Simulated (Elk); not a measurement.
## Elk run on SrCaI4 (P1, 6 atoms in the cell): self-consistent single point

Computed with PBEsol, all-electron FP-LAPW, Elk's shipped species files, default APW+lo basis (Elk).

Input as run:

```
tasks
  0

xctype
  22

rgkmax
  7.0

stype
  0

swidth
  0.0001

avec
   13.7586045846    0.0000000000    0.0000000000
    0.0000000000    8.8101110629    0.0000000000
   -0.0603918675    0.0000000000   15.3243314960

atoms
  3   : nspecies
  'Sr.in'   : spfname
  1   : natoms; atposl, bfcmt below
  0.0013220000  0.0030840000  -0.0016910000    0.0 0.0 0.0
  'Ca.in'   : spfname
  1   : natoms; atposl, bfcmt below
  0.0012430000  0.5000920000  0.4981980000    0.0 0.0 0.0
  'I.in'   : spfname
  4   : natoms; atposl, bfcmt below
  0.2381530000  -0.0013490000  0.3471840000    0.0 0.0 0.0
  0.7610000000  0.0030440000  0.6527510000    0.0 0.0 0.0
  0.2496040000  0.5004610000  0.8244860000    0.0 0.0 0.0
  0.7486790000  0.4946680000  0.1790710000    0.0 0.0 0.0

ngridk
  2 3 2
```

The program printed (abridged):

```
│ Elk code version 10.2.4 │

All units are atomic (Hartree, Bohr, etc.)

│ Ground-state run starting from atomic densities │

Lattice vectors :
   13.75860458       0.000000000       0.000000000
   0.000000000       8.810111063       0.000000000
 -0.6039186750E-01   0.000000000       15.32433150

Unit cell volume      :    1857.536306
Brillouin zone volume :   0.1335372088

Muffin-tin inner radius fraction :   0.1000000000E-01

Nuclei treated as point charges

Species :    1 (Sr)
 parameters loaded from : Sr.in
 name : strontium
 nuclear charge    :   -38.00000000
 electronic charge :    38.00000000
 atomic mass :    159721.4890
 muffin-tin radius :    2.600000000
 number of radial points in muffin-tin :    597
 atomic positions (lattice), magnetic fields (Cartesian) :
   1 :   0.00000000  0.00000000  0.00000000    0.00000000  0.00000000  0.00000000

Species :    2 (Ca)
 parameters loaded from : Ca.in
 name : calcium
 nuclear charge    :   -20.00000000
 electronic charge :    20.00000000
 atomic mass :    73057.72469
 muffin-tin radius :    2.400000000
 number of radial points in muffin-tin :    497
 atomic positions (lattice), magnetic fields (Cartesian) :
   1 :   0.99992100  0.49700800  0.49988900    0.00000000  0.00000000  0.00000000

Species :    3 (I)
 parameters loaded from : I.in
 name : iodine
 nuclear charge    :   -53.00000000
 electronic charge :    53.00000000
 atomic mass :    231332.6970
 muffin-tin radius :    2.600000000
 number of radial points in muffin-tin :    597
 atomic positions (lattice), magnetic fields (Cartesian) :
   1 :   0.23683100  0.99556700  0.34887500    0.00000000  0.00000000  0.00000000
   2 :   0.75967800  0.99996000  0.65444200    0.00000000  0.00000000  0.00000000
   3 :   0.24828200  0.49737700  0.82617700    0.00000000  0.00000000  0.00000000
   4 :   0.74735700  0.49158400  0.18076200    0.00000000  0.00000000  0.00000000

Total number of atoms per unit cell :    6

   [... lines left out ...]
Maximum (1/2)|G+k|²                   :    3.719008264
Maximum |G| for potential and density :    12.00000000
 potential will be trimmed for |G| > 2 gkmax
Constant for pseudocharge density :    8
Radial integration step length :    4

G-vector grid sizes :     54    35    60
Number of G-vectors :    54255

Maximum angular momentum used for
 APW functions                      :    8
 outer part of muffin-tin           :    6
 inner part of muffin-tin           :    1

Total nuclear charge    :   -270.0000000
Total core charge       :    182.0000000
Total valence charge    :    88.00000000
Total excess charge     :    0.000000000
Total electronic charge :    270.0000000

Effective Wigner radius, rₛ :    1.179854117

Number of empty states         :   24
Total number of valence states :   68
Total number of core states    :  182

Total number of local-orbitals :   76

Exchange-correlation functional :     22     0     0
 PBEsol, Phys. Rev. Lett. 100, 136406 (2008)
 gradient requirement :    1
 generalised gradient approximation (GGA)

Smearing type :    0
 Gaussian
Smearing width :   0.1000000000E-03
Effective electronic temperature (K) :    31.57750248

Mixing type :    3
 Broyden mixing, J. Phys. A: Math. Gen. 17, L317 (1984)

Kohn-Sham potential initialised from atomic data
│ Self-consistent loop started │
│ Loop number : 1 │
 total energy                :     -32344.5724321
│ Loop number : 2 │
 total energy                :     -32344.3869672
RMS change in Kohn-Sham potential (target) :   0.1613539503     (  0.1000000000E-05)
Absolute change in total energy (target)   :   0.1854648225     (  0.1000000000E-03)
│ Loop number : 3 │
 total energy                :     -32339.8861677
RMS change in Kohn-Sham potential (target) :   0.1276230616     (  0.1000000000E-05)
Absolute change in total energy (target)   :    4.547165720     (  0.1000000000E-03)
│ Loop number : 4 │
 total energy                :     -32331.0605346
RMS change in Kohn-Sham potential (target) :   0.6021520941E-01 (  0.1000000000E-05)
Absolute change in total energy (target)   :    9.962424571     (  0.1000000000E-03)
│ Loop number : 5 │
 total energy                :     -32326.6638922
RMS change in Kohn-Sham potential (target) :   0.2971829104E-01 (  0.1000000000E-05)
Absolute change in total energy (target)   :    6.887248533     (  0.1000000000E-03)
   [... lines left out ...]
Absolute change in total energy (target)   :   0.9812679080E-02 (  0.1000000000E-03)
│ Loop number : 12 │
 total energy                :     -32322.4957553
RMS change in Kohn-Sham potential (target) :   0.2869914551E-05 (  0.1000000000E-05)
Absolute change in total energy (target)   :   0.2718008607E-02 (  0.1000000000E-03)
│ Loop number : 13 │
 total energy                :     -32322.4958061
RMS change in Kohn-Sham potential (target) :   0.1440037835E-05 (  0.1000000000E-05)
Absolute change in total energy (target)   :   0.6287449578E-03 (  0.1000000000E-03)
│ Loop number : 14 │
 total energy                :     -32322.4958212
RMS change in Kohn-Sham potential (target) :   0.3553725264E-06 (  0.1000000000E-05)
Absolute change in total energy (target)   :   0.1420986810E-03 (  0.1000000000E-03)
│ Loop number : 15 │
 total energy                :     -32322.4958246
RMS change in Kohn-Sham potential (target) :   0.9334025850E-07 (  0.1000000000E-05)
Absolute change in total energy (target)   :   0.3209526039E-04 (  0.1000000000E-03)
Convergence targets achieved

│ Loop number : 16 │

Energies :
 Fermi                       :     0.282855127071E-01
 sum of eigenvalues          :     -19633.2977240
 electron kinetic            :      34123.5110031
 core electron kinetic       :      33271.7061592
 Coulomb                     :     -65592.4548398
 Coulomb potential           :     -52635.1596204
 nuclear-nuclear             :     -2296.93841920
 electron-nuclear            :     -73955.8732209
 Hartree                     :      10660.3568002
 Madelung                    :     -39274.8750296
 xc potential                :     -1121.64910664
 exchange                    :     -837.639539165
 correlation                 :     -15.9124544425
 total energy                :     -32322.4958304

Density of states at Fermi energy :   0.8848086536E-05
 (states/Hartree/unit cell)

Estimated indirect band gap :   0.1367354920
 from k-point      1 to k-point      1
Estimated direct band gap   :   0.1367354920
 at k-point      1

Charges :
 core                        :    182.0000000
 valence                     :    88.00000000
 interstitial                :    12.01729465
 muffin-tins (core leakage)
  species :    1 (Sr)
   atom    1                 :    35.95954259     (  0.2892587298E-04)
  species :    2 (Ca)
   atom    1                 :    18.15440954     (  0.1966788510E-07)
  species :    3 (I)
   atom    1                 :    50.96974498     (  0.2030306593E-03)
   atom    2                 :    50.96657251     (  0.2029622833E-03)
   atom    3                 :    50.96832983     (  0.2029890730E-03)
   atom    4                 :    50.96410590     (  0.2029001959E-03)
 total in muffin-tins        :    257.9827054
 total calculated charge     :    269.9939389
 total charge                :    270.0000000
 error                       :   0.6061058150E-02

│ Self-consistent loop stopped │
```

The run converged in 16 iterations. The count includes the last loop, which Elk runs after its targets are met.

The starting cell comes from a database of computed structures (which also holds hypothetical and non-ambient phases and stackings), without a prior relaxation at this level. Its atoms were displaced at random from the sites of space group no. 10. Spin-orbit coupling is off. Values depend on the basis (sphere radii, cutoffs, local orbitals), which need not be converged.

Cost on one core of a shared machine: roughly 60 s.
